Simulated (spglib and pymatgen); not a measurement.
```cif
data_As4Br4Hg12O16
_chemical_formula_sum 'Hg12 As4 Br4 O16'
_space_group_name_H-M_alt 'P213'
_space_group_IT_number 198
_space_group_name_Hall 'P 2ac 2ab 3'
_cell_length_a 8.70107
_cell_length_b 8.70107
_cell_length_c 8.70107
_cell_angle_alpha 90.000
_cell_angle_beta 90.000
_cell_angle_gamma 90.000
loop_
_atom_site_label
_atom_site_type_symbol
_atom_site_symmetry_multiplicity
_atom_site_Wyckoff_symbol
_atom_site_fract_x
_atom_site_fract_y
_atom_site_fract_z
_atom_site_occupancy
Hg1 Hg 12 b 0.05273 0.60633 0.14248 1
As1 As 4 a 0.98292 0.98292 0.98292 1
Br1 Br 4 a 0.23627 0.23627 0.23627 1
O1 O 12 b 0.10209 0.10430 0.87562 1
O2 O 4 a 0.86956 0.86956 0.86956 1
```

Compute the powder pattern for Cu Kα1 radiation (λ = 1.54056 Å).

Simulated powder pattern, Cu Kα1, λ = 1.54056 Å (kinematic, ideal powder, no thermal factors, no anomalous dispersion; the 30 strongest lines at most, above 1 %, up to 2θ = 90°):

| 2θ (°) | I/Imax (%) | hkl |
|---|---|---|
| 17.64 | 51 | (111) |
| 20.40 | 25 | (200) |
| 22.83 | 47 | (210)+(201) |
| 25.05 | 54 | (211) |
| 29.00 | 18 | (220) |
| 30.80 | 60 | (221) |
| 32.51 | 45 | (301)+(310) |
| 34.15 | 100 | (311) |
| 35.72 | 26 | (222) |
| 38.69 | 28 | (321)+(312) |
| 42.82 | 33 | (401)+(322) |
| 44.12 | 27 | (330)+(411) |
| 45.40 | 17 | (331) |
| 46.64 | 12 | (402)+(420) |
| 47.87 | 41 | (412)+(421) |
| 49.07 | 21 | (332) |
| 51.40 | 16 | (422) |
| 52.54 | 11 | (403)+(430) |
| 53.67 | 25 | (510)+(413) |
| 54.77 | 21 | (511)+(333) |
| 58.01 | 19 | (521)+(512) |
| 61.13 | 18 | (441)+(522) |
| 69.06 | 23 | (443)+(621) |
| 70.02 | 19 | (514)+(541) |
| 72.86 | 26 | (630)+(603) |
| 77.51 | 13 | (543)+(701) |
| 81.16 | 22 | (721)+(633) |
| 82.98 | 10 | (624)+(642) |
| 87.48 | 11 | (634)+(643) |
| 88.38 | 17 | (732)+(723) |

The structure is the DFT-relaxed one (GGA, GGA+U or r2SCAN) of Materials Project entry mp-558945. Worked out with spglib and pymatgen to 0.01 Å.
